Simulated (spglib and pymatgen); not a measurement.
# K$_{3}$RhF$_{6}$: a form to analyse

Space group Fm-3m (No. 225); a = b = c = 8.821 Å, α = β = γ = 90.00°

```csv
atom,site,symmetry,x,y,z
K,8c,-43m,0.2500,0.2500,0.2500
K,4b,m-3m,0.5000,0.5000,0.5000
Rh,4a,m-3m,0.0000,0.0000,0.0000
F,24e,4m.m,0.0000,0.0000,0.2241
```

Which lines does a powder of this crystal give with neutron radiation (λ = 1.5401 Å)?

Simulated powder pattern, neutron, λ = 1.5401 Å (kinematic, ideal powder, no thermal factors, coherent scattering alone; the 30 strongest lines at most, above 1 %, up to 2θ = 90°):

```tsv
2θ (°)	I/Imax (%)	hkl
17.39	17	(111)
20.11	32	(200)
28.59	7.5	(220)
35.20	67	(222)
40.87	100	(400)
44.73	6.3	(331)
45.96	19	(420)
50.64	2.3	(422)
53.95	28	(511)+(333)
59.18	98	(440)
62.19	8.2	(531)
63.17	15	(442)+(600)
67.02	9.5	(620)
70.77	46	(622)
74.43	43	(444)
77.13	28	(551)+(711)
78.03	17	(640)
81.58	9.4	(642)
84.22	26	(731)+(553)
88.59	25	(800)
```

Coordinates from mp-1111856 of the Materials Project (computed, not measured). Analysis: spglib and pymatgen, 0.01 Å.
